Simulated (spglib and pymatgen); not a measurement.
## Pr4Mg7Ge6 structure problem

This cell was written in a non-standard basis with a shifted origin.

```cif
data_Ge6Mg7Pr4
_chemical_formula_sum 'Ge6 Mg7 Pr4'
_space_group_name_H-M_alt 'P 1'
_space_group_IT_number 1
_cell_length_a 12.57446
_cell_length_b 10.96137
_cell_length_c 4.42979
_cell_angle_alpha 78.342
_cell_angle_beta 90.000
_cell_angle_gamma 42.514
loop_
_space_group_symop_operation_xyz
  'x, y, z'
loop_
_atom_site_label
_atom_site_type_symbol
_atom_site_fract_x
_atom_site_fract_y
_atom_site_fract_z
_atom_site_occupancy
Ge1 Ge 0.57218 0.20297 0.75575 1
Ge2 Ge 0.74718 0.69137 0.51155 1
Ge3 Ge 0.43088 0.66757 0.02345 1
Ge4 Ge 0.11258 0.61017 0.05215 1
Ge5 Ge 0.93758 0.12177 0.29635 1
Ge6 Ge 0.25388 0.14557 0.78445 1
Mg1 Mg 0.11418 0.03077 0.84185 1
Mg2 Mg 0.57058 0.78237 0.96605 1
Mg3 Mg 0.06698 0.52737 0.59355 1
Mg4 Mg 0.90118 0.98637 0.86405 1
Mg5 Mg 0.34238 0.90657 0.40395 1
Mg6 Mg 0.61778 0.28577 0.21435 1
Mg7 Mg 0.78358 0.82677 0.94385 1
Pr1 Pr 0.69518 0.44057 0.63695 1
Pr2 Pr 0.42348 0.16597 0.27425 1
Pr3 Pr 0.98958 0.37257 0.17095 1
Pr4 Pr 0.26128 0.64717 0.53365 1
```

Question: Find the space group, the conventional cell and the occupied Wyckoff positions.

Answer: Monoclinic, point group 2/m, Pearson symbol mS34; the primitive cell holds 17 atoms. Sites, in one of the equivalent choices of origin:

Space group C2/m (No. 12); a = 16.753 Å, b = 4.430 Å, c = 12.574 Å, α = 90.00°, β = 122.45°, γ = 90.00°

| atom | site | symmetry | x | y | z |
|---|---|---|---|---|---|
| Pr | 4i | m | 0.2670 | 0.0000 | 0.3868 |
| Pr | 4i | m | 0.3703 | 0.0000 | 0.1595 |
| Mg | 4i | m | 0.0399 | 0.0000 | 0.1386 |
| Mg | 4i | m | 0.0621 | 0.0000 | 0.3960 |
| Mg | 4i | m | 0.1896 | 0.5000 | 0.1546 |
| Mg | 2d | 2/m | 0.0000 | 0.5000 | 0.5000 |
| Ge | 4i | m | 0.1195 | 0.0000 | 0.6505 |
| Ge | 4i | m | 0.1482 | 0.0000 | 0.0262 |
| Ge | 4i | m | 0.1076 | 0.5000 | 0.3104 |

Coordinates from mp-1189700 of the Materials Project (computed, not measured). (spglib and pymatgen; tolerance 0.01 Å.)
